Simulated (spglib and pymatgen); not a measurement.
# BaSrPrSbO$_{6}$ structure problem

Space group P-1 (No. 2); a = 6.074 Å, b = 6.097 Å, c = 8.597 Å, α = 90.26°, β = 90.39°, γ = 90.07°

```tsv
atom	site	symmetry	x	y	z
Ba	2i	1	0.5050	0.5226	0.2501
Sr	2i	1	0.9930	0.0320	0.2525
Pr	1c	-1	0.0000	0.5000	0.0000
Pr	1f	-1	0.5000	0.0000	0.5000
Sb	1d	-1	0.5000	0.0000	0.0000
Sb	1g	-1	0.0000	0.5000	0.5000
O	2i	1	0.2377	0.1969	0.9561
O	2i	1	0.2616	0.7004	0.5280
O	2i	1	0.7004	0.2604	0.0362
O	2i	1	0.1911	0.2318	0.5421
O	2i	1	0.5815	0.0042	0.7708
O	2i	1	0.0600	0.4651	0.2703
```

With the formal charges Ba +2, Sr +2, Pr +3, Sb +5, O -2, give the electrostatic site potentials and the Ewald energy per formula unit.

Ewald energy -344.43 eV per BaSrPrSbO6 (-33232 kJ/mol). Potentials: Ba (2i) -18.30 V, Sr (2i) -19.43 V, Pr (1c) -30.39 V, Pr (1f) -30.26 V, Sb (1d) -51.26 V, Sb (1g) -51.30 V, O (2i at 0.238, 0.197, 0.956) 21.99 V, O (2i at 0.262, 0.700, 0.528) 22.41 V, O (2i at 0.700, 0.260, 0.036) 22.27 V, O (2i at 0.191, 0.232, 0.542) 21.98 V, O (2i at 0.582, 0.004, 0.771) 22.06 V, O (2i at 0.060, 0.465, 0.270) 22.30 V (zero of potential: the cell average). This is the point-charge term alone, without repulsion, polarisation or covalency.

Coordinates from mp-1519366 of the Materials Project (computed, not measured). Analysis: spglib and pymatgen, 0.01 Å.
